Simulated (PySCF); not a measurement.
Gas-phase reaction: Ga₂H₆ + 2 C₃H₆ (propylene) ⇌ 2 Ga(CH₃)₃

Computed with PySCF and rigid-rotor harmonic-oscillator thermochemistry at 1 bar. † marks an energy on the PBE0/def2-TZVP geometry and frequencies; other levels use their own. CCSD(T) freezes the core. 6-31G* has spherical d functions here. All species are closed-shell singlets. B3LYP is the form with VWN-RPA correlation. Ga: all electrons, no relativistic terms. Methyl groups turn as free rotors in Ga(CH₃)₃. Ga₂H₆: computed as isolated molecules; such fragments, hydroxides, amides, oligomers or adducts are transient or little studied in the gas. CCSD(T) isn't extrapolated to the basis-set limit. The harmonic model lacks anharmonicity and excited electronic states, which grow with temperature; levels with a mode under 35 cm⁻¹ are left out. Internal rotation in C₃H₆ (propylene) is treated as a harmonic vibration of one conformer, which makes the entropy rough.

```json
[
 {"level": "B3LYP/6-31G*", "ΔE electronic, kJ": "-263", "ΔH°(298 K), kJ": "-230", "ΔS°(298 K), J/K": "-116", "ΔG°(1800 K), kJ": "-5"},
 {"level": "B3LYP/def2-TZVP†", "ΔE electronic, kJ": "-247", "ΔH°(298 K), kJ": "-221", "ΔS°(298 K), J/K": "-113", "ΔG°(1800 K), kJ": "-7"},
 {"level": "BLYP/def2-TZVP†", "ΔE electronic, kJ": "-234", "ΔH°(298 K), kJ": "-208", "ΔS°(298 K), J/K": "-113", "ΔG°(1800 K), kJ": "6"},
 {"level": "CCSD(T)/def2-SVP†", "ΔE electronic, kJ": "-227", "ΔH°(298 K), kJ": "-200", "ΔS°(298 K), J/K": "-113", "ΔG°(1800 K), kJ": "14"},
 {"level": "PBE/def2-SVP", "ΔE electronic, kJ": "-244", "ΔH°(298 K), kJ": "-217", "ΔS°(298 K), J/K": "-112", "ΔG°(1800 K), kJ": "-4"},
 {"level": "PBE/def2-TZVP†", "ΔE electronic, kJ": "-264", "ΔH°(298 K), kJ": "-237", "ΔS°(298 K), J/K": "-113", "ΔG°(1800 K), kJ": "-23"},
 {"level": "ωB97X-V/def2-TZVP†", "ΔE electronic, kJ": "-278", "ΔH°(298 K), kJ": "-252", "ΔS°(298 K), J/K": "-113", "ΔG°(1800 K), kJ": "-38"}
]
```
ΔH° is lowest at ωB97X-V/def2-TZVP† and highest at CCSD(T)/def2-SVP†. No reference value is set beside these.
